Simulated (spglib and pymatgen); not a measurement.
Total pair distribution g(r) of the ideal crystal, all pairs weighted alike, broadened by a Gaussian of σ = 0.08 Å:

(r (Å), g(r)): (0.6, 0.00); (0.7, 0.02); (0.8, 0.46); (0.9, 2.55); (1.0, 3.05); (1.1, 0.78); (1.2, 0.04); (1.3, 0.00); (1.4, 0.00); (1.5, 0.00); (1.6, 0.00); (1.7, 0.00); (1.8, 0.00); (1.9, 0.00); (2.0, 0.00); (2.1, 0.01); (2.2, 0.16); (2.3, 1.22); (2.4, 2.36); (2.5, 1.57); (2.6, 1.05); (2.7, 1.23); (2.8, 1.73); (2.9, 2.57); (3.0, 1.71); (3.1, 1.15); (3.2, 1.06); (3.3, 0.85); (3.4, 0.93); (3.5, 0.78); (3.6, 0.73); (3.7, 1.08); (3.8, 1.18); (3.9, 1.01); (4.0, 0.67); (4.1, 0.42); (4.2, 0.46); (4.3, 0.70); (4.4, 0.83); (4.5, 0.53); (4.6, 0.70); (4.7, 1.11); (4.8, 1.27); (4.9, 1.53); (5.0, 1.59); (5.1, 1.24); (5.2, 1.16); (5.3, 0.82); (5.4, 0.73); (5.5, 0.87); (5.6, 0.87); (5.7, 1.13); (5.8, 1.38); (5.9, 1.15); (6.0, 1.00)

Task: Which structure gives this pair distribution?
A. TbH2ClO2, P2₁/m (No. 11), a = 6.1821 Å, b = 3.7156 Å, c = 6.7306 Å, α = γ = 90.00°, β = 110.03°
B. MgH4(ClO)2, C2/m (No. 12), a = 8.0511 Å, b = 8.4815 Å, c = 3.7030 Å, α = γ = 90.00°, β = 105.05°
C. MoH2Cl2O3, Pmn2₁ (No. 31), a = 9.2640 Å, b = 3.9299 Å, c = 7.8900 Å, α = β = γ = 90.00°
D. CoH4(ClO)2, C2/m (No. 12), a = 7.5008 Å, b = 8.5477 Å, c = 3.6035 Å, α = γ = 90.00°, β = 100.51°

Result: A, TbH2ClO2, P2₁/m (No. 11), a = 6.1821 Å, b = 3.7156 Å, c = 6.7306 Å, α = γ = 90.00°, β = 110.03°

Other candidates: MgH4(ClO)2, DFT-relaxed, Materials Project mp-24336; MoH2Cl2O3, DFT-relaxed, Materials Project mp-731671; CoH4(ClO)2, DFT-relaxed, Materials Project mp-23853.

The structure is the DFT-relaxed one (GGA, GGA+U or r2SCAN) of Materials Project entry mp-1102075. By spglib and pymatgen, symprec 0.01 Å.
